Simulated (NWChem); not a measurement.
A series in which one site is exchanged, each optimised at PBE0/def2-SVP with NWChem, gas phase unless a solvent is named. All stand in one matching conformer (torsions within 35°), which need not be the lowest. This build's default masses of Se (78.918 u) and Br (79.917 u) are each other's, which moves their modes by up to 0.6 %. Some are not confirmed as minima by frequencies. def2 effective core potentials on I; no spin-orbit coupling.

A: Br[SiH2]OC (CH5BrOSi; site = Br)
B: CO[SiH2]Cl (CH5ClOSi; site = Cl)
C: CO[SiH2]F (CH₅FOSi; site = F)
D: CO[SiH2]I (CH$_{5}$IOSi; site = I)

Question: Rank them by orbital gap (eV), PBE0/def2-SVP, lowest first.

Answer: D (7.43), A (8.85), B (9.41), C (9.97)
